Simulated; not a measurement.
## What each level gives and costs: LaTaO₄ (P2_1/c, 24 atoms in the cell)

Cell: a = 7.6307 Å, b = 5.5725 Å, c = 7.8143 Å, α = 90.00°, β = 101.46°, γ = 90.00°.

Program: an electronic-structure code, default PAW files made with PBE; each row names its functional.

Base settings: kpoints.mp_grid.grid = 4 5 4; hamiltonian.xc = lda; hamiltonian.pseudopotentials = {kind: paw} (the program's default PAW files); scf.occupations.method = cold; scf.occupations.width = 0.2 eV.

Differences are taken from r2SCAN, a reference of convenience: it is no measurement, and no ranking of the functionals follows.

Core times come from one kind of shared machine and are given to one figure; runs under 30 s give none.

The starting cell comes from a database of published, mostly measured structures (it also holds non-ambient and calculated ones), without a prior relaxation at this level. Its lattice was rescaled by a random factor within 2.5 % of one. Spin-orbit coupling is off. In the base run, with a pressure of about -5 GPa the cell is away from its equilibrium volume at this level. The program's pressure includes its estimate of the finite-basis (Pulay) stress.

```tsv
level	gap on the mesh less reference (eV)	pressure less reference (GPa)	largest difference in the force on any atom (eV/Å)	core time / reference (rough)
LDA (PW92)	-0.568	-6.99	0.228	0.5
PBEsol	-0.510	-2.36	0.221	0.6
BLYP	-0.423	9.22	0.517	0.7
r2SCAN	0.000	0.00	0.000	1
```

Left out of this page: 2 runs of the series held back from this collection.

Keys are those of the program.
